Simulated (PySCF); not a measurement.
Gas-phase reaction: 3 H₃SiNH₂ + 2 HSiNH₂ = trisilylamine + 2 SiH₂(NH₂)₂

Method: PySCF energies plus ideal-gas RRHO corrections (1 bar). † marks an energy on the PBE0/def2-TZVP geometry and frequencies; other levels use their own. All species are closed-shell singlets. B3LYP is the form with VWN-RPA correlation. H₃SiNH₂, HSiNH₂, SiH₂(NH₂)₂: computed as isolated molecules; such fragments, hydroxides, amides, oligomers or adducts are transient or little studied in the gas.

ωB97X-V/def2-TZVP† gives ΔH°(298 K) = -477 kJ.

Question: What do PBE0/def2-TZVP, B3LYP/def2-TZVP†, PBE/def2-SVP give?

Answer: PBE0/def2-TZVP: -448 kJ; B3LYP/def2-TZVP†: -409 kJ; PBE/def2-SVP: -392 kJ. For scale, ΔH°(298 K) is -477 kJ at this level, -449 kJ at ωB97M-V/def2-TZVP†, and runs from -486 to -368 kJ over the 17 levels computed.
